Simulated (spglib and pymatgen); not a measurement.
## ZrIn₃ in I4/mmm

Space group I4/mmm (No. 139); a = b = 4.3262 Å, c = 19.1067 Å, α = β = γ = 90.00°

| atom | site | symmetry | x | y | z |
|---|---|---|---|---|---|
| Zr | 4e | 4mm | 0.0000 | 0.0000 | 0.1190 |
| In | 4c | mmm. | 0.0000 | 0.5000 | 0.0000 |
| In | 4d | -4m2 | 0.0000 | 0.5000 | 0.2500 |
| In | 4e | 4mm | 0.0000 | 0.0000 | 0.3761 |

Q: Do the factor-group analysis of the Γ-point phonons.

A: Point group 4/mmm, 8 atoms in the primitive cell, 24 modes. Γ = 2A1g + B1g + 3Eg + 4A2u + B2u + 5Eu. Acoustic: A2u + Eu. IR active: 3A2u + 4Eu. Raman active: 2A1g + B1g + 3Eg. Silent: B2u. (Labels as in phonopy's character tables, standard setting.)

Structure: Materials Project mp-1078602, relaxed with DFT. By spglib and pymatgen, symprec 0.01 Å.
